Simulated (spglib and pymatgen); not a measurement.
**Cd3P2 structure problem**

This cell was written in a non-standard basis with a shifted origin.

```
CELL_PARAMETERS angstrom
      6.25859    -6.25859    -6.25859
      0.00000     0.00000    12.51718
    -12.51718     0.00000    12.51718
ATOMIC_POSITIONS crystal
  Cd 0.64499 0.68337 0.91134
  Cd 0.60997 0.46014 0.64360
  Cd 0.60997 0.66586 0.14360
  Cd 0.55689 0.93360 0.59955
  Cd 0.64499 0.97765 0.11706
  Cd 0.55689 0.22742 0.09955
  Cd 0.05735 0.18337 0.11752
  Cd 0.05735 0.44217 0.61752
  Cd 0.60997 0.45968 0.84978
  Cd 0.09237 0.95968 0.09098
  Cd 0.64499 0.23645 0.61706
  Cd 0.64499 0.94217 0.41134
  Cd 0.55689 0.98622 0.84075
  Cd 0.14545 0.43360 0.89383
  Cd 0.09237 0.75396 0.59098
  Cd 0.55689 0.69240 0.34075
  Cd 0.05735 0.47765 0.32324
  Cd 0.09237 0.96014 0.88480
  Cd 0.09237 0.16586 0.38480
  Cd 0.14545 0.19240 0.63503
  Cd 0.60997 0.25396 0.34978
  Cd 0.14545 0.48622 0.13503
  Cd 0.05735 0.73645 0.82324
  Cd 0.14545 0.72742 0.39383
  P  0.31949 0.45991 0.60145
  P  0.85117 0.22575 0.11729
  P  0.35117 0.97575 0.35145
  P  0.85117 0.20991 0.86729
  P  0.85117 0.72575 0.11729
  P  0.85117 0.19407 0.61729
  P  0.31949 0.45991 0.10145
  P  0.38285 0.95991 0.13313
  P  0.35117 0.44407 0.38313
  P  0.85117 0.69407 0.61729
  P  0.35117 0.94407 0.88313
  P  0.85117 0.20991 0.36729
  P  0.35117 0.47575 0.85145
  P  0.38285 0.95991 0.63313
  P  0.85117 0.70991 0.36729
  P  0.85117 0.70991 0.86729
```

Question: Determine the space group and list the independent atoms.

Answer: Cubic, point group m-3, Pearson symbol cI80; the primitive cell holds 40 atoms. Sites, in one of the equivalent choices of origin:

Space group Ia-3 (No. 206); a = b = c = 12.5172 Å, α = β = γ = 90.00°

| atom | site | symmetry | x | y | z |
|---|---|---|---|---|---|
| Cd | 48e | 1 | 0.1029 | 0.3531 | 0.1294 |
| P | 8b | .-3. | 0.2500 | 0.2500 | 0.2500 |
| P | 24d | 2.. | 0.0000 | 0.2500 | 0.4842 |

Coordinates from mp-1197202 of the Materials Project (computed, not measured). (spglib and pymatgen; tolerance 0.01 Å.)
